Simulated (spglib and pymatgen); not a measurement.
## Ce(MnCo$_{2}$)$_{4}$ structure problem

A powder of Ce(MnCo2)4 is tetragonal.

Simulated powder pattern, Mo Kα, λ = 0.71073 Å (kinematic, ideal powder, no thermal factors, no anomalous dispersion; the 18 strongest lines at most, above 1 %, up to 2θ = 45°):

```tsv
2θ (°)	I/Imax (%)
14.10	29
15.40	12
17.15	43
17.94	18
19.52	61
19.75	100
20.45	63
20.71	9.6
21.85	14
22.06	14
22.68	30
28.61	10
32.45	21
33.97	11
34.28	24
34.70	19
41.58	9.9
43.20	10
```

Problem. What lattice and cell parameters give these lines?

Solution. Centring I, a = b = 8.387 Å, c = 4.558 Å, α = β = γ = 90.00°. Lines: 14.10° (211), 15.40° (310), 17.15° (301), 17.94° (002), 19.52° (400), 19.75° (321), 20.45° (202), 20.71° (330), 21.85° (420), 22.06° (411), 22.68° (222), 28.61° (530), 32.45° (323), 33.97° (532), 34.28° (631), 34.70° (602), 41.58° (404), 43.20° (633). The structure behind the pattern has space group I4/mmm (No. 139); the lines alone need not fix it.

Coordinates from mp-1104214 of the Materials Project (computed, not measured). By spglib and pymatgen, symprec 0.01 Å.
